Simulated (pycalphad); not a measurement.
Computed with pycalphad from the COST 507 light-alloy database (1999), at 1 atm. These are 1990s assessments: newer ones move some temperatures and phases.

# Al-18.57Sn (at.%): equilibrium cooling sequence

| T (K) | phases above | phases below |
|---|---|---|
| 871.7 | liquid | fcc + liquid |
| 502 ± 1 | fcc + liquid | bct (Sn) + fcc |

Changes were sought between steps of 25 K, so a narrower field can be missed.
